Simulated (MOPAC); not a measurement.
Input file for MOPAC: PM3 on C3H9N (SMILES CC(C)N).

```
PM3 1SCF PRECISE CHARGE=0 THREADS=1
C3H9N

C      1.28890789 1    -0.44107941 1     0.40845789 1
C      0.05444421 1    -0.12314579 1    -0.42700137 1
C     -0.56302947 1     1.21827383 1    -0.02188452 1
N     -0.87661298 1    -1.25474276 1    -0.34567501 1
H      1.73616654 1    -1.38235757 1     0.08921380 1
H      2.03539121 1     0.35029374 1     0.32370630 1
H      1.02126036 1    -0.53341041 1     1.46568160 1
H      0.36212271 1    -0.05406447 1    -1.47580836 1
H     -0.87353759 1     1.19461141 1     1.02676636 1
H      0.14689996 1     2.04028189 1    -0.14428075 1
H     -1.44346009 1     1.44167188 1    -0.62874101 1
H     -1.17471582 1    -1.38989048 1     0.61580454 1
H     -1.71383694 1    -1.06644185 1    -0.88623946 1
```

Output:

```
*******************************************************************************
 **                                                                           **
 **                              MOPAC v23.2.5                                **
 **                                                                           **
 *******************************************************************************
 ** MOPAC's Digital Object Identifier: https://doi.org/10.5281/zenodo.6511958 **
 **                                                                           **
 ** Please cite the open-source release paper for use of this MOPAC version:  **
 ** J. E. Moussa and J. J. P. Stewart (2026)                                  **
 ** MOPAC: An open-source semiempirical molecular orbital program             **
 ** J. Open Source Softw., 11(119), 8025, https://doi.org/10.21105/joss.08025 **
 *******************************************************************************

                              PM3 CALCULATION RESULTS

 *******************************************************************************
 *  PM3        - The PM3 Hamiltonian to be used
 *
 *
 *
 *                 CHARGE ON SYSTEM = 0
 *
 *
 *
 *  PRECISE    - TIGHTER CRITERIA TO BE USED
 *  1SCF       - DO 1 SCF AND THEN STOP
 *  THREADS=1  - MULTI-THREADING NOT USED
 *  T=         - A TIME OF 172800.0 SECONDS REQUESTED
 *  DUMP=N     - RESTART FILE WRITTEN EVERY 7200.0 SECONDS REQUESTED
 *******************************************************************************
PM3 1SCF PRECISE CHARGE=0 THREADS=1
 C3H9N

   ATOM   CHEMICAL          X               Y               Z
  NUMBER   SYMBOL      (ANGSTROMS)     (ANGSTROMS)     (ANGSTROMS)

     1       C          1.28890789  *  -0.44107941  *   0.40845789  *
     2       C          0.05444421  *  -0.12314579  *  -0.42700137  *
     3       C         -0.56302947  *   1.21827383  *  -0.02188452  *
     4       N         -0.87661298  *  -1.25474276  *  -0.34567501  *
     5       H          1.73616654  *  -1.38235757  *   0.08921380  *
     6       H          2.03539121  *   0.35029374  *   0.32370630  *
     7       H          1.02126036  *  -0.53341041  *   1.46568160  *
     8       H          0.36212271  *  -0.05406447  *  -1.47580836  *
     9       H         -0.87353759  *   1.19461141  *   1.02676636  *
    10       H          0.14689996  *   2.04028189  *  -0.14428075  *
    11       H         -1.44346009  *   1.44167188  *  -0.62874101  *
    12       H         -1.17471582  *  -1.38989048  *   0.61580454  *
    13       H         -1.71383694  *  -1.06644185  *  -0.88623946  *



          CARTESIAN COORDINATES

    NO.       ATOM           X           Y           Z

     1         C          1.2889     -0.4411      0.4085
     2         C          0.0544     -0.1231     -0.4270
     3         C         -0.5630      1.2183     -0.0219
     4         N         -0.8766     -1.2547     -0.3457
     5         H          1.7362     -1.3824      0.0892
     6         H          2.0354      0.3503      0.3237
     7         H          1.0213     -0.5334      1.4657
     8         H          0.3621     -0.0541     -1.4758
     9         H         -0.8735      1.1946      1.0268
    10         H          0.1469      2.0403     -0.1443
    11         H         -1.4435      1.4417     -0.6287
    12         H         -1.1747     -1.3899      0.6158
    13         H         -1.7138     -1.0664     -0.8862

  H: (PM3): J. J. P. STEWART, J. COMP. CHEM. 10, 209 (1989).
  C: (PM3): J. J. P. STEWART, J. COMP. CHEM. 10, 209 (1989).
  N: (PM3): J. J. P. STEWART, J. COMP. CHEM. 10, 209 (1989).

           Empirical Formula: C3 H9 N  =    13 atoms



      MOLECULAR POINT GROUP   :   C1


      RHF CALCULATION, NO. OF DOUBLY OCCUPIED LEVELS = 13


 -------------------------------------------------------------------------------
 PM3 1SCF PRECISE CHARGE=0 THREADS=1
 C3H9N



     1SCF WAS SPECIFIED, SO BFGS WAS NOT USED
     SCF FIELD WAS ACHIEVED


                              PM3 CALCULATION
                                                       MOPAC v23.2.5 Linux




          FINAL HEAT OF FORMATION =        -17.87178 KCAL/MOL =     -74.77554 KJ/MOL


          COSMO AREA              =        109.90 SQUARE ANGSTROMS
          COSMO VOLUME            =         96.30 CUBIC ANGSTROMS

          IONIZATION POTENTIAL    =          9.507816 EV
          HOMO LUMO ENERGIES (EV) =         -9.508  3.054
          NO. OF FILLED LEVELS    =         13
          MOLECULAR WEIGHT        =         59.1108         POINT GROUP:  C1

          MOLECULAR DIMENSIONS (Angstroms)

            Atom       Atom       Distance
            H    11    H     5     4.31284
            H     6    H    13     3.65718
            H     7    H     8     2.66445


          SCF CALCULATIONS        =          1





   ATOM   CHEMICAL          X               Y               Z
  NUMBER   SYMBOL      (ANGSTROMS)     (ANGSTROMS)     (ANGSTROMS)

     1       C          1.28890789  *  -0.44107941  *   0.40845789  *
     2       C          0.05444421  *  -0.12314579  *  -0.42700137  *
     3       C         -0.56302947  *   1.21827383  *  -0.02188452  *
     4       N         -0.87661298  *  -1.25474276  *  -0.34567501  *
     5       H          1.73616654  *  -1.38235757  *   0.08921380  *
     6       H          2.03539121  *   0.35029374  *   0.32370630  *
     7       H          1.02126036  *  -0.53341041  *   1.46568160  *
     8       H          0.36212271  *  -0.05406447  *  -1.47580836  *
     9       H         -0.87353759  *   1.19461141  *   1.02676636  *
    10       H          0.14689996  *   2.04028189  *  -0.14428075  *
    11       H         -1.44346009  *   1.44167188  *  -0.62874101  *
    12       H         -1.17471582  *  -1.38989048  *   0.61580454  *
    13       H         -1.71383694  *  -1.06644185  *  -0.88623946  *

                             CARTESIAN COORDINATES

   1    C        1.288907890    -0.441079410     0.408457890
   2    C        0.054444210    -0.123145790    -0.427001370
   3    C       -0.563029470     1.218273830    -0.021884520
   4    N       -0.876612980    -1.254742760    -0.345675010
   5    H        1.736166540    -1.382357570     0.089213800
   6    H        2.035391210     0.350293740     0.323706300
   7    H        1.021260360    -0.533410410     1.465681600
   8    H        0.362122710    -0.054064470    -1.475808360
   9    H       -0.873537590     1.194611410     1.026766360
  10    H        0.146899960     2.040281890    -0.144280750
  11    H       -1.443460090     1.441671880    -0.628741010
  12    H       -1.174715820    -1.389890480     0.615804540
  13    H       -1.713836940    -1.066441850    -0.886239460


           Empirical Formula: C3 H9 N  =    13 atoms



      MOLECULAR POINT GROUP   :   C1


                  EIGENVALUES
 -37.67996 -27.42740 -26.73145 -20.23525 -16.75285 -15.67162 -14.93531 -13.97635
 -13.34080 -12.94554 -12.58437 -11.93461  -9.50782   3.05419   3.44355   3.75090
   3.86897   4.18686   4.31750   4.37909   4.56559   4.67498   4.89771   5.44901
   5.71182


              NET ATOMIC CHARGES AND DIPOLE CONTRIBUTIONS

  ATOM NO.   TYPE          CHARGE      No. of ELECS.   s-Pop       p-Pop
    1          C          -0.109366        4.1094     1.13923     2.97014
    2          C          -0.085390        4.0854     1.18808     2.89731
    3          C          -0.142047        4.1420     1.14842     2.99363
    4          N          -0.041124        5.0411     1.46563     3.57549
    5          H           0.053297        0.9467     0.94670
    6          H           0.041516        0.9585     0.95848
    7          H           0.036905        0.9631     0.96310
    8          H           0.065821        0.9342     0.93418
    9          H           0.040283        0.9597     0.95972
   10          H           0.050133        0.9499     0.94987
   11          H           0.040162        0.9598     0.95984
   12          H           0.023912        0.9761     0.97609
   13          H           0.025897        0.9741     0.97410
 DIPOLE           X         Y         Z       TOTAL
 POINT-CHG.     0.244     0.011    -0.072     0.254
 HYBRID        -0.748     1.198     0.524     1.507
 SUM           -0.505     1.210     0.452     1.386


          ATOMIC ORBITAL ELECTRON POPULATIONS

     Atom    s        px        py        pz
    1  C   1.13923   0.96670   1.01337   0.99006
    2  C   1.18808   0.96355   0.92470   1.00907
    3  C   1.14842   1.00606   0.97934   1.00822
    4  N   1.46563   1.12208   1.37782   1.07559
    5  H   0.94670
    6  H   0.95848
    7  H   0.96310
    8  H   0.93418
    9  H   0.95972
   10  H   0.94987
   11  H   0.95984
   12  H   0.97609
   13  H   0.97410

 **********************
 *                    *
 * JOB ENDED NORMALLY *
 *                    *
 **********************




 == MOPAC DONE ==
```

The run finished.

Cost: about 0.020 core-seconds (a rough figure).
